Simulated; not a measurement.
Molecule: SiF, net charge 1, singlet state. 
Structure (B3LYP-D3(BJ)/def2-TZVP minimum search):
```xyz
2

Si     0.0000     0.0000    -0.6035
F      0.0000     0.0000     0.9388
```
Charge +1, spin multiplicity 1.

Parts of the frozen-core correlation energy in cc-pV(D+d)Z (hartree). Frozen orbitals: 6; correlated occupied orbitals by spin: 5 and 5; virtual: 26 and 26. No spin-orbit coupling. Non-relativistic.

```tsv
term	value
reference (HF)	-388.10312
MP2 opposite-spin	?
MP2 same-spin	?
CCSD correlation	?
(T)	-0.00592
CCSDT minus CCSD(T)	-0.00045
CCSDT(Q) minus CCSD(T)	-0.00109
T1 diagnostic	0.020
largest doubles amplitude	0.108
```

Fill in the missing entries.


- MP2 opposite-spin, value: -0.18645
- MP2 same-spin, value: -0.06315
- CCSD correlation, value: -0.26299
